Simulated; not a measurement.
The molecule AlF, closed-shell singlet (the spin of the measured ground state).

```csv
level,bond energy D_e (kcal/mol)
SVWN5/def2-TZVPP,182.91
PBE/def2-TZVPP,162.56
r2SCAN/def2-TZVPP,158.86
B97M-V/def2-TZVPP,163.04
B3LYP/def2-TZVPP,159.06
PBE0/def2-TZVPP,155.93
BHLYP/def2-TZVPP,151.32
CAM-B3LYP/def2-TZVPP,161.48
wB97X-V/def2-TZVPP,160.60
wB97M-V/def2-TZVPP,163.72
B2PLYP/def2-TZVPP,160.33
CCSD/def2-TZVPP,154.55
CCSD/def2-QZVPP,157.90
CCSD(T)/def2-TZVPP,157.40
CCSD(T)/def2-QZVPP,161.10
"CCSD(T)/CBS(def2-TZVPP, def2-QZVPP)",163.06
```

The rows run from 151.32 (BHLYP/def2-TZVPP) to 182.91 kcal/mol (SVWN5/def2-TZVPP). From def2-TZVPP to def2-QZVPP CCSD(T) changes by 3.70. The 11 functionals in def2-TZVPP without D3 or D4 span 31.59, from BHLYP to SVWN5.

D_e counts from the fitted minimum to each atom's lowest state at the same level, without counterpoise. The singlet is restricted.

Cores are frozen in the correlated methods. CBS(a, b) extrapolates the correlation energy as X⁻³ and adds the Hartree–Fock energy of set b.

The values were computed with an electronic-structure code (Gaussian orbitals).

The program is a code for electronic structure.
